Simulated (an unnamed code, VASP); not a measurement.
**Cross-check of TiTeSe (1T-TiSeTe monolayer) between VASP and the unnamed code**

Aim: how closely do two programs agree when they are given the same cell, functional and k mesh? Of the first pair: The structure shown is the start of the unnamed-code relaxation below; VASP solves that cell, so the two are compared at the walk's first step.

Method: plane waves, with VASP 6.6.1 beside it; PBE with D3(BJ), in the unnamed code.

## Step 1: Set-up

The cell holds 3 atoms: 1 Te, 1 Ti and 1 Se. Cell: a = 3.645 Å, b = 3.645 Å, c = 38.034 Å, α = 90.0°, β = 90.0°, γ = 120.0°. Vacuum lies along c.

## Step 2: unnamed code: relaxation, PBE with D3(BJ)

The unnamed code runs on its PAW soft_1 files.

The two programs are compared at the cell with which this relaxation starts, whose forces are those of its first step.

The input, input.yaml:

```yaml
crystal:
  lattice:
    - [3.645, 0.0, 0.0]
    - [-1.8225, 3.1566625968, 0.0]
    - [0.0, 0.0, 38.0340096714]
  atoms:
    - { symbol: Te, position: [0.6666666667, 0.3333333333, 0.4535414527] }
    - { symbol: Ti, position: [0.0, 0.0, 0.5036826916] }
    - { symbol: Se, position: [0.3333333333, 0.6666666667, 0.5464585473] }
  periodic: [true, true, false]
kpoints:
  mp_grid: { grid: [12, 12, 1] }
hamiltonian:
  xc: pbe
  dispersion: d3bj
  pseudopotentials: { kind: paw, paw: { folder: soft_1 } }
scf:
  occupations: { method: fermi_dirac, width: 0.05 }
  convergence: { dr2_threshold: 1.0e-09 }
relax:
  f_tol: 0.004
  max_steps: 90
  cell: {}
output:
  write_potential: true
  write_density: true
  volumetric_format: npy
```

On the command line:

```bash
> dft run input.yaml --threads 2 --pin off --max-ram 3072MiB --backend cpu --events-out ev --progress --plain --runs-dir out
```

Numbers of over 12 decimals in the logs are rounded to 6 here.

Output:

```text
Warning: relax.cell: scf.convergence.dr2_threshold = 1e-9 eV is looser than the 1.63782799269e-10 eV advised for a relaxation that steers and ends on the stress (1e-10 eV for each atom of the cell: 3, times the square of relax.cell.stress_2d_tol = 0.05 N/m over 13.5 Å (the atoms' height at the walk's start and 5 Å past either face), 3.694e-2 GPa, over a crystal's default 0.05). What an SCF threshold leaves in a stress goes as its square root, and in the free energy as the threshold itself, and one threshold admits the most on a small cell: [figures from the program's tests cut] Set scf.convergence.dr2_threshold to 1.63782799269e-10 eV or tighter. [rest of the remark cut]
Engine: dft, aarch64-unknown-linux-gnu
Pseudopotentials: kind: paw
Pseudopotential: Te, paw, valence charge 16, recommended cutoff 420 eV (normal), soft_1/Te.paw
Pseudopotential: Ti, paw, valence charge 12, recommended cutoff 420 eV (normal), soft_1/Ti.paw
Pseudopotential: Se, paw, valence charge 16, recommended cutoff 420 eV (normal), soft_1/Se.paw
Functional definition: PBE
  parameter kappa = 0.804
  parameter beta = 0.066725
  exchange = pbe_x(kappa = kappa, mu = beta*pi^2/3)
  correlation = pbe_c(beta = beta)
Crystal: 3 atoms, lattice volume = 437.621 Å³
Basis set: ecut = 420 eV, 8407 PW (Γ), exchange–correlation on 50×50×512 points (8 copies of the dense FFT grid, shifted against one another)
Bands: 27, of which v1, the nominal top of the filled ones, is band 22 counted from 1 (21 counted from 0)
Symmetry: 6 space group operations
Space group: P3m1 (ITA 156), of the structure as read, at distance tolerance 7.6e-5 Å
k-points: 19 of 144 (time reversal used)
Non-local potential: Te, projectors of the file, l = 0: 2, l = 1: 2, l = 2: 2, l = 3: 1
Non-local potential: Ti, projectors of the file, l = 0: 3, l = 1: 2, l = 2: 3, l = 3: 1
Non-local potential: Se, projectors of the file, l = 0: 2, l = 1: 2, l = 2: 3, l = 3: 1
PAW form: soft (Blöchl's): semilocal exchange-correlation on the pseudo side does not see the compensation charge
PAW one-centre angular grid: Te, 590 points (default); XC on 64 Gauss nodes
PAW one-centre angular grid: Ti, 590 points (default); XC on 64 Gauss nodes
PAW one-centre angular grid: Se, 590 points (default); XC on 64 Gauss nodes
Initial density: superposition of atomic densities (neutral atoms: chi_scale 0, normalization atom)
Initial wavefunctions: pseudopotential atomic-orbital guess
Functional: x = pbe(κ = 0.804, μ = 0.219515), c = pbe(β = 0.066725)
SCF iter   1: F=—  HF=-14952.755208 eV  |F-HF|=—  |Δ(HF+E_count)|=         —  Δρ=1.57e-2  dr2=2.14e0  ethr=3.10e-3  ⟨swp⟩=15.2  Hψ=3429  notcnv=0
preconditioner: auto → LDOS  [metal: Δε(μ)=0.085 eV  Ē_g=6.672 eV  σ=0.050 eV  W_gap=0.39  n_scr=22 (ndim 8)  ℏωp=7.1 eV  f_vac=0.794  D(μ)=1.23/eV (n_scr^D=8)  β→1.0]
SCF iter   2: F=—  HF=-14952.960632 eV  |F-HF|=—  |Δ(HF+E_count)|=   2.05e-1  Δρ=1.17e-2  dr2=4.42e0  ethr=3.10e-3  ⟨swp⟩=4.7  Hψ=1465  notcnv=0
SCF iter   3: F=—  HF=-14952.354542 eV  |F-HF|=—  |Δ(HF+E_count)|=   6.06e-1  Δρ=2.85e-3  dr2=2.24e-1  ethr=3.10e-3  ⟨swp⟩=4.6  Hψ=1264  notcnv=0
SCF iter   4: F=—  HF=-14952.352743 eV  |F-HF|=—  |Δ(HF+E_count)|=   1.80e-3  Δρ=1.92e-3  dr2=2.07e-2  ethr=5.10e-4  ⟨swp⟩=3.1  Hψ=1031  notcnv=0
SCF iter   5: F=—  HF=-14952.348660 eV  |F-HF|=—  |Δ(HF+E_count)|=   4.08e-3  Δρ=4.91e-4  dr2=7.28e-4  ethr=4.70e-5  ⟨swp⟩=3.1  Hψ=983  notcnv=0
SCF iter   6: F=—  HF=-14952.348861 eV  |F-HF|=—  |Δ(HF+E_count)|=   2.01e-4  Δρ=1.52e-4  dr2=2.72e-4  ethr=1.65e-6  ⟨swp⟩=3.2  Hψ=1040  notcnv=0
SCF iter   7: F=—  HF=-14952.348831 eV  |F-HF|=—  |Δ(HF+E_count)|=   3.02e-5  Δρ=3.44e-5  dr2=8.08e-6  ethr=6.18e-7  ⟨swp⟩=2.7  Hψ=878  notcnv=0
SCF iter   8: F=—  HF=-14952.348888 eV  |F-HF|=—  |Δ(HF+E_count)|=   5.65e-5  Δρ=1.32e-5  dr2=1.80e-6  ethr=1.84e-8  ⟨swp⟩=3.4  Hψ=958  notcnv=0
SCF iter   9: F=—  HF=-14952.348950 eV  |F-HF|=—  |Δ(HF+E_count)|=   6.27e-5  Δρ=4.70e-6  dr2=6.87e-8  ethr=4.09e-9  ⟨swp⟩=2.5  Hψ=741  notcnv=0
SCF iter  10: F=—  HF=-14952.348951 eV  |F-HF|=—  |Δ(HF+E_count)|=   3.56e-7  Δρ=1.51e-6  dr2=1.17e-8  ethr=1.56e-10  ⟨swp⟩=3.3  Hψ=950  notcnv=0
[...]
SCF 1 converged in 11 iterations: F = -14952.348951 eV  dr2 = 6.14e-10
[...]
preconditioner: auto → LDOS  [metal: Δε(μ)=0.093 eV  Ē_g=6.762 eV  σ=0.050 eV  W_gap=0.43  n_scr=22 (ndim 8)  ℏωp=7.2 eV  f_vac=0.805  D(μ)=1.18/eV (n_scr^D=8)  β→1.0]
[...]
SCF iter   3: F=—  HF=-14952.561872 eV  |F-HF|=—  |Δ(HF+E_count)|=   6.87e-7  Δρ=4.63e-6  dr2=6.63e-7  ethr=8.43e-9  ⟨swp⟩=2.5  Hψ=693  notcnv=0
SCF iter   4: F=—  HF=-14952.561872 eV  |F-HF|=—  |Δ(HF+E_count)|=   1.41e-8  Δρ=8.03e-7  dr2=7.50e-9  ethr=1.51e-9  ⟨swp⟩=2.9  Hψ=690  notcnv=0
SCF iter   5: F=-14952.561872 eV  HF=-14952.561872 eV  |F-HF|=2.39e-9  |Δ(HF+E_count)|=   4.97e-9  Δρ=2.18e-7  dr2=3.53e-10  ethr=2.27e-12  ⟨swp⟩=13.5  Hψ=3958  notcnv=0
SCF 6 converged in 5 iterations: F = -14952.561872 eV  dr2 = 3.53e-10
relax step   6: F+E_penalty+E_count = -14952.56187223 eV  Δ(F+E_penalty+E_count) = -6.449e-6 eV  max|allowed force component| = 1.608e-4 eV/Å  Δτ_max = 0.0006 Å  P = -0.001 N/m  Ω = 423.669 Å³  energy of the carried Pulay correction = +3.531e-4 eV  fix = [c, alpha, beta]  reactions: c -0.000 N/m  (5 SCF iters, accepted)
Basis set: ecut = 420 eV, 8113 PW (Γ), exchange–correlation on 48×48×512 points (8 copies of the dense FFT grid, shifted against one another)
Initial wavefunctions: pseudopotential atomic-orbital guess (no wavefunctions were taken with the density)
iter 1 solved again at ethr=1.77e-6 eV; its pass at ethr=3.10e-3 eV (dr2=7.78e-4 eV) is discarded
SCF iter   1: F=—  HF=-14952.561385 eV  |F-HF|=—  |Δ(HF+E_count)|=         —  Δρ=1.58e-5  dr2=3.18e-7  ethr=1.77e-6  ⟨swp⟩=5.7  Hψ=5125  notcnv=0
eigensolver tolerance schedule: the retry pair's looser diagonalisation over-reported the residual by 2448.27 of it (diagonalisation noise at an unbounded share of the residual, at the tolerance the schedule requests for it); recorded, not acted on — ethr = c·dr2/N_el stays at c = 1.0e-1
SCF iter   2: F=—  HF=-14952.561447 eV  |F-HF|=—  |Δ(HF+E_count)|=   6.28e-5  Δρ=1.39e-5  dr2=9.10e-7  ethr=7.22e-10  ⟨swp⟩=5.1  Hψ=1591  notcnv=0
SCF iter   3: F=—  HF=-14952.561447 eV  |F-HF|=—  |Δ(HF+E_count)|=   3.03e-7  Δρ=2.24e-6  dr2=7.57e-8  ethr=7.22e-10  ⟨swp⟩=3.0  Hψ=1030  notcnv=0
SCF iter   4: F=—  HF=-14952.561447 eV  |F-HF|=—  |Δ(HF+E_count)|=   6.59e-8  Δρ=1.59e-6  dr2=1.07e-7  ethr=1.72e-10  ⟨swp⟩=3.0  Hψ=969  notcnv=0
SCF iter   5: F=—  HF=-14952.561447 eV  |F-HF|=—  |Δ(HF+E_count)|=   6.08e-9  Δρ=5.28e-7  dr2=5.78e-9  ethr=1.72e-10  ⟨swp⟩=2.1  Hψ=614  notcnv=0
SCF iter   6: F=-14952.561447 eV  HF=-14952.561447 eV  |F-HF|=1.44e-9  |Δ(HF+E_count)|=   3.12e-9  Δρ=1.21e-7  dr2=2.86e-10  ethr=2.27e-12  ⟨swp⟩=14.4  Hψ=4624  notcnv=0
SCF 7 converged in 6 iterations: F = -14952.561447 eV  dr2 = 2.86e-10
relax step   7: F+E_penalty+E_count = -14952.56144725 eV  Δ(F+E_penalty+E_count) = +4.250e-4 eV  max|allowed force component| = 2.977e-4 eV/Å  Δτ_max = 0.0000 Å  P = +0.003 N/m  Ω = 423.669 Å³  fix = [c, alpha, beta]  reactions: c +0.000 N/m  stress off target by 2.71e-3 N/m on what of the cell is left free  SCF on the basis re-selected at this cell (its energy is not comparable with the rows above)  (6 SCF iters)
basis re-selected at this cell: Δ(F+E_penalty+E_count) = +4.250e-4 eV, ΔP = +0.004 N/m vs the last step (what re-selecting the basis moved, of the pressure what is left beyond the Pulay correction that the steps carried, after the strain that the cell walked since its last selection, with what the two solves' SCF thresholds leave and, on support functions, any second-order correction that the steps lacked; it is no measure of the basis error at this ecutwfc). The dense FFT grid was sized anew with the basis: this SCF ran on 24×24×256 points, the steps before it on 25×25×256, so part of this shift can come from that change (see relax.cell in the input reference). [rest of the remark cut]
WARN: The output density's exchange-correlation potential varies sharply where the density is thin. Do not read a vacuum level from v_tot or v_xc, or from such a field of the output density. On a cell that repeats whose density bears no net charge and no dipole along the vacuum's axis use v_es (v_loc + v_h of the components); under efield.dipole_correction with no amplitude use v_es + v_field, which holds any externa [...]
SCF converged after 6 iterations
Free energy (F): -14952.561447 eV
Harris-Foulkes:  -14952.561447 eV  (|F-HF|=1.44e-9)
Internal energy: -14952.551693 eV  (E = F + TS)
E sigma→0 (E₀):  -14952.556570 eV
Entropy (-TS):   -0.009755 eV (-3.252 meV/atom)
Fermi energy:    -4.872387 eV
--- Per-component energies (eV) ---
  E_band       = -1451.068783
  E_kinetic    = 563.355942
  E_local      = -127559.944251  (includes V_loc(G=0)·N_el)
  E_nonlocal   = -228.066042
  E_hartree    = 63434.588522
  E_xc         = -324.156847
  E_vxc        = -338.310766  (∫ρ·V_xc dr)
  E_paw        = -7843.177811  (= ΣΔE_a)
  E_vpaw       = -757.279047  (= ΣTr[D̂ρ^β])
  E_aug_tail   = -0.000360  (compensation charges beyond the density's cutoff)
  E_ewald      = 57005.847574
  E_disp       = -0.998419  (pairwise vdW)
  E_smearing   = -0.009755  (= −TS)
  E_closure    = -0.000000  (closes the sum)
  Σ components = -14952.561447   (vs F -14952.561447, Δ=0.00e0)
--- Forces (eV/Å), atoms counted from 1 ---
  atom   1  Te    -0.00000000     0.00000000    -0.00029717
  atom   2  Ti     0.00000000     0.00000000     0.00015440
  atom   3  Se     0.00000000     0.00000000     0.00014426
  max |Σ_I F_I| component: 1.48e-6 eV/Å
--- 2D stress c σ (N/m, compression-positive) ---
        0.002706       0.000000       0.000000
       -0.000000       0.002706      -0.000000
        0.000000      -0.000000       0.000000
  P = ½ c Tr σ = 0.0027 N/m
--- Band table (eV; the first three rows and the last of 19) ---
  k-point 0: bands = [... 18 lower, -7.0005, -6.7401, -4.4501, -4.4501, -4.1160, -3.7563, -3.7563, -1.3385, ... 1 higher]
  k-point 1: bands = [... 18 lower, -6.9927, -6.4487, -4.9298, -4.6876, -4.2775, -3.6164, -3.5748, -1.8082, ... 1 higher]
  k-point 2: bands = [... 18 lower, -6.9857, -6.3345, -5.9854, -5.0552, -4.4122, -3.5426, -3.3851, -2.3889, ... 1 higher]
  k-point 18: bands = [... 18 lower, -8.8428, -7.8442, -7.2405, -7.0226, -3.7471, -3.6833, -3.6413, -2.4361, ... 1 higher]
  the weakly bound empty levels are not read free of the cell's end (no_gap_told)
--- Relaxed structure (6 steps of the walk, 6 accepted, 1 SCFs on fresh bases) ---
  F+E_penalty+E_count = -14952.56144725 eV   max|allowed force component| = 2.977e-4 eV/Å   (the final SCF, on the basis selected at the relaxed cell)
  cell:  # Å, volume = 423.6687 Å³
    - [3.586425, 0, 0]
    - [-1.793213, 3.105935, 0]
    - [0, 0, 38.0340096714]
  atoms:
    - { symbol: Te, position: [0.666667, 0.333333, 0.455875] }
    - { symbol: Ti, position: [1.9462748559686863e-18, 0, 0.504943] }
    - { symbol: Se, position: [0.333333, 0.666667, 0.542865] }
```

It took 82 s on 2 threads of Arm Neoverse V1, shared host; peak memory 0.7 GiB.

In the SCF lines HF is the Harris–Foulkes energy and dr2 the Hartree energy of the density residual, in eV; the loop may stop once dr2 is under the threshold and the program's other checks hold. Hψ counts applications of the Hamiltonian.

## Step 3: VASP: single point, PBE with D3(BJ), start cell, pair 1

The same cell, functional, mesh and smearing now go to VASP, with its own data sets.

Lines of VASP's logs that name or quote its potential files are left out.

The input, INCAR:

```
SYSTEM = TiTeSe
PREC = Accurate
ENCUT = 400
EDIFF = 1E-06
NELM = 120
ISMEAR = -1
SIGMA = 0.05
LREAL = .FALSE.
ALGO = Normal
GGA = PE
IVDW = 12
NBANDS = 18
LASPH = .TRUE.
LORBIT = 11
LWAVE = .FALSE.
LCHARG = .FALSE.
ISIF = 2
LDIPOL = .TRUE.
IDIPOL = 3
DIPOL = 0.5 0.5 0.501
LVHAR = .TRUE.
GGA_COMPAT = .FALSE.
NELMDL = -8
```

The input, POSCAR:

```
TiTeSe
1.0
    3.6450000000      0.0000000000      0.0000000000
   -1.8225000000      3.1566630000      0.0000000000
    0.0000000000      0.0000000000     38.0340100000
Te Ti Se
1 1 1
Direct
    0.6666666667      0.3333333333      0.4535414488
    0.0000000000      0.0000000000      0.5036826777
    0.3333333333      0.6666666667      0.5464585512
```

The input, KPOINTS:

```
Automatic mesh
0
Gamma
12 12 1
0 0 0
```

PAW data sets: Te, Ti_sv and Se (PBE family, release 64).

On the command line:

```bash
> mpirun -np 1 vasp_std
```

Output:

```text
[banner, memory and clock lines left out]
running    1 mpi-ranks, on    1 nodes
 distrk:  each k-point on    1 cores,    1 groups
 distr:  one band on    1 cores,    1 groups

 POSCAR found type information on POSCAR TeTiSe
 POSCAR found :  3 types and       3 ions
 LDA part: xc-table for (Slater+PW92), standard interpolation
 POSCAR, INCAR and KPOINTS ok, starting setup
 FFT: planning ... GRIDC
 FFT: planning ... GRID_SOFT
 FFT: planning ... GRID
 WAVECAR not read
 entering main loop
       N       E                     dE             d eps       ncg     rms          rms(c)
DAV:   1     0.146123311540E+03    0.14612E+03   -0.90625E+03   868   0.774E+02
DAV:   2     0.180718016999E+01   -0.14432E+03   -0.13883E+03   966   0.207E+02
DAV:   3    -0.189838713049E+02   -0.20791E+02   -0.20732E+02  1290   0.723E+01
DAV:   4    -0.199377833767E+02   -0.95391E+00   -0.95043E+00   928   0.153E+01
DAV:   5    -0.200350522733E+02   -0.97269E-01   -0.97235E-01  1070   0.375E+00
DAV:   6    -0.200358049093E+02   -0.75264E-03   -0.75251E-03  1008   0.447E-01
DAV:   7    -0.200358258815E+02   -0.20972E-04   -0.20972E-04  1056   0.646E-02
DAV:   8    -0.200358260670E+02   -0.18551E-06   -0.18553E-06   974   0.683E-03    0.119E+01
DAV:   9    -0.200687390655E+02   -0.32913E-01   -0.48657E+01   828   0.423E+01    0.168E+01
DAV:  10    -0.177078061967E+02    0.23609E+01   -0.51728E+01   926   0.415E+01    0.647E+00
DAV:  11    -0.171816644287E+02    0.52614E+00   -0.18209E+00   764   0.907E+00    0.284E+00
DAV:  12    -0.171085724321E+02    0.73092E-01   -0.14134E+00   902   0.749E+00    0.196E+00
DAV:  13    -0.170851782331E+02    0.23394E-01   -0.60047E-01   822   0.537E+00    0.109E+00
DAV:  14    -0.170729508535E+02    0.12227E-01   -0.17192E-01   794   0.287E+00    0.485E-01
[...]
DAV:  23    -0.170695121481E+02   -0.28144E-04   -0.24202E-06   718   0.889E-03    0.643E-03
DAV:  24    -0.170695341395E+02   -0.21991E-04   -0.43885E-07   630   0.325E-03    0.426E-03
DAV:  25    -0.170695441022E+02   -0.99626E-05   -0.15868E-07   576   0.200E-03    0.272E-03
DAV:  26    -0.170695539493E+02   -0.98471E-05   -0.21843E-07   584   0.220E-03    0.115E-03
DAV:  27    -0.170695594382E+02   -0.54889E-05   -0.16776E-07   586   0.210E-03    0.530E-04
DAV:  28    -0.170695611034E+02   -0.16652E-05   -0.28218E-08   470   0.895E-04    0.323E-04
DAV:  29    -0.170695625539E+02   -0.14505E-05   -0.27153E-08   476   0.547E-04    0.199E-04
DAV:  30    -0.170695627532E+02   -0.19930E-06   -0.35029E-09   424   0.354E-04
   1 F= -.18012872E+02 E0= -.18007340E+02  d E =-.110639E-01
```

(Continued in part 2 of 2.)

[Lines on the potential files, build, host, timing and source positions are cut from VASP's logs without a mark.]

[Logs are printed without paths, hosts, clocks, repeated set-up lines and the standing remarks that a program may print on its own settings, such as how far it seeks lower states.]

[Hosts, paths, dates, database ids (printed as entryN), source tags and the programs' standing remarks are cut or masked in the printed files.]

[VASP runs that did not converge can be left out without a line of their own.]
